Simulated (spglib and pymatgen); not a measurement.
# ScGaO$_{3}$ in P6₃/mmc

```cif
data_Ga2O6Sc2
_chemical_formula_sum 'Sc2 Ga2 O6'
_space_group_name_H-M_alt 'P63/mmc'
_space_group_IT_number 194
_space_group_name_Hall '-P 6c 2c'
_cell_length_a 3.29669
_cell_length_b 3.29669
_cell_length_c 11.76513
_cell_angle_alpha 90.000
_cell_angle_beta 90.000
_cell_angle_gamma 120.000
loop_
_atom_site_label
_atom_site_type_symbol
_atom_site_symmetry_multiplicity
_atom_site_Wyckoff_symbol
_atom_site_fract_x
_atom_site_fract_y
_atom_site_fract_z
_atom_site_occupancy
Sc1 Sc 2 a 0.00000 0.00000 0.00000 1
Ga1 Ga 2 c 0.33333 0.66667 0.25000 1
O1 O 4 f 0.33333 0.66667 0.08417 1
O2 O 2 b 0.00000 0.00000 0.25000 1
```

Q: Decompose the zone-centre vibrations into irreducible representations and say which are IR or Raman active.

A: Point group 6/mmm, 10 atoms in the primitive cell, 30 modes. Γ = A1g + 3B1g + E1g + 3E2g + 4A2u + 2B2u + 4E1u + 2E2u. Acoustic: A2u + E1u. IR active: 3A2u + 3E1u. Raman active: A1g + E1g + 3E2g. Silent: 3B1g + 2B2u + 2E2u. (Labels as in phonopy's character tables, standard setting.)

Structure: Materials Project mp-754165, relaxed with DFT. Analysis: spglib and pymatgen, 0.01 Å.
